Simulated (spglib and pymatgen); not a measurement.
Simulated powder pattern, Fe Kα, λ = 1.93735 Å (kinematic, ideal powder, no thermal factors, no anomalous dispersion; the 14 strongest lines at most, above 1 %, up to 2θ = 90°):

```tsv
2θ (°)	I/Imax (%)
40.01	45
40.03	16
42.17	22
42.21	9.4
45.67	18
47.65	54
48.28	100
50.15	38
53.18	19
53.25	28
82.03	28
84.48	13
85.83	28
86.39	30
```

### Question
Pick the candidate that matches the pattern.
(A) Hf9SiMo4, P6₃/mmc (No. 194), a = b = 8.6482 Å, c = 8.7230 Å, α = β = 90.00°, γ = 120.00°
(B) Hf10SiMo3, P6₃/mmc (No. 194), a = b = 8.6976 Å, c = 8.7485 Å, α = β = 90.00°, γ = 120.00°
(C) Hf9GeMo4, P6₃/mmc (No. 194), a = b = 8.6462 Å, c = 8.6567 Å, α = β = 90.00°, γ = 120.00°
(D) Ge3Mo5C, P6₃/mcm (No. 193), a = b = 7.4697 Å, c = 5.3412 Å, α = β = 90.00°, γ = 120.00°

### Answer
C, Hf9GeMo4, P6₃/mmc (No. 194), a = b = 8.6462 Å, c = 8.6567 Å, α = β = 90.00°, γ = 120.00°

Other candidates: Ge3Mo5C, DFT-relaxed, Materials Project mp-18021; Hf10SiMo3, DFT-relaxed, Materials Project mp-1194467; Hf9SiMo4, DFT-relaxed, Materials Project mp-1194003.

Coordinates from mp-1193359 of the Materials Project (computed, not measured). (spglib and pymatgen; tolerance 0.01 Å.)
